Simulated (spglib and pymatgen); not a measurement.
Film: SmMgPd, P-62m (No. 189), a = b = 7.5566 Å, c = 4.0718 Å, α = β = 90.00°, γ = 120.00°.

Substrate: CaF2, Fm-3m (No. 225), a = b = c = 5.5160 Å, α = β = γ = 90.00°; face (111).

Q: How well do low-index faces of SmMgPd match CaF2 (111)? Give a small common cell within about 3 % in length and 1 % in angle.

A: Several could match; the one computed here: lattice matching after Zur and McGill, cells up to 250 Å², about 3 % in length and 1 % in angle, strain as put on the film; geometry alone, chemistry at the interface ignored.

| film face | film meshes | substrate meshes | area (Å²) | side 1 (Å) | side 2 (Å) | angle (°) | strain 1 (%) | strain 2 (%) |
|---|---|---|---|---|---|---|---|---|
| (001) | none | – | – | – | – | – | – | – |
| (100) | 7 | 16 | 210.8 | 14.06 | 15.60 | 73.9 | -2.1 | -0.3 |
| (110) | none | – | – | – | – | – | – | – |
| (101) | 4 | 18 | 237.2 | 14.06 | 17.00 | 82.7 | +2.6 | -1.0 |

CaF2: The structure is the DFT-relaxed one (GGA, GGA+U or r2SCAN) of Materials Project entry mp-2741.

Structure: Materials Project mp-1079743, relaxed with DFT. Worked out with spglib and pymatgen to 0.01 Å.
